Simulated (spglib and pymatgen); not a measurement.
The cell below is in an arbitrary setting: basis, origin, orientation and order of atoms are not standard.

```yaml
crystal:
  lattice:
    - [2.54419, -4.40666, 7.87705]
    - [2.54419, 4.40666, -7.87705]
    - [-2.54419, 4.40666, 0.00000]
  atoms:
    - { symbol: Co, position: [0.56955, 0.55134, 0.77727] }
    - { symbol: Co, position: [0.56955, 0.55134, 0.27727] }
    - { symbol: Co, position: [0.07073, 0.55134, 0.27845] }
    - { symbol: Co, position: [0.07073, 0.55134, 0.77845] }
    - { symbol: Co, position: [0.06955, 0.05134, 0.77727] }
    - { symbol: Co, position: [0.57073, 0.05134, 0.27845] }
    - { symbol: Dy, position: [0.32014, 0.05134, 0.52786] }
    - { symbol: Ge, position: [0.48681, 0.71801, 0.36119] }
    - { symbol: Ge, position: [0.15348, 0.38467, 0.69453] }
    - { symbol: Ge, position: [0.97531, 0.05134, 0.18303] }
    - { symbol: Ge, position: [0.65348, 0.38467, 0.19453] }
    - { symbol: Ge, position: [0.98681, 0.71801, 0.86119] }
    - { symbol: Ge, position: [0.66497, 0.05134, 0.87269] }
```

**Question.** What is the symmetry of this crystal? Give space group, standard cell and sites.

**Answer.** Hexagonal, point group 6/mmm, Pearson symbol hP13; the primitive cell holds 13 atoms. Sites, in one of the equivalent choices of origin:

Space group P6/mmm (No. 191); a = b = 5.0884 Å, c = 7.8770 Å, α = β = 90.00°, γ = 120.00°

```tsv
atom	site	symmetry	x	y	z
Dy	1a	6/mmm	0.0000	0.0000	0.0000
Co	6i	2mm	0.5000	0.5000	0.2506
Ge	2c	-6m2	0.3333	0.6667	0.0000
Ge	2d	-6m2	0.3333	0.6667	0.5000
Ge	2e	6mm	0.0000	0.0000	0.3448
```

Coordinates from mp-1104374 of the Materials Project (computed, not measured). (spglib and pymatgen; tolerance 0.01 Å.)
